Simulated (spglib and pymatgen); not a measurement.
## PrAlSi$_{2}$ in P-3m1

```cif
data_Al2Pr2Si4
_chemical_formula_sum 'Pr2 Al2 Si4'
_space_group_name_H-M_alt 'P-3m1'
_space_group_IT_number 164
_space_group_name_Hall '-P 3 2"'
_cell_length_a 4.15588
_cell_length_b 4.15588
_cell_length_c 11.29962
_cell_angle_alpha 90.000
_cell_angle_beta 90.000
_cell_angle_gamma 120.000
loop_
_atom_site_label
_atom_site_type_symbol
_atom_site_symmetry_multiplicity
_atom_site_Wyckoff_symbol
_atom_site_fract_x
_atom_site_fract_y
_atom_site_fract_z
_atom_site_occupancy
Pr1 Pr 2 c 0.00000 0.00000 0.18178 1
Al1 Al 2 d 0.66667 0.33333 0.41825 1
Si1 Si 2 d 0.33333 0.66667 0.35720 1
Si2 Si 2 d 0.66667 0.33333 0.00493 1
```

### Question
Do the factor-group analysis of the Γ-point phonons.

### Answer
Point group -3m, 8 atoms in the primitive cell, 24 modes. Γ = 4A1g + 4Eg + 4A2u + 4Eu. Acoustic: A2u + Eu. IR active: 3A2u + 3Eu. Raman active: 4A1g + 4Eg. Silent: none. (Labels as in phonopy's character tables, standard setting.)

Coordinates from mp-571554 of the Materials Project (computed, not measured). (spglib and pymatgen; tolerance 0.01 Å.)
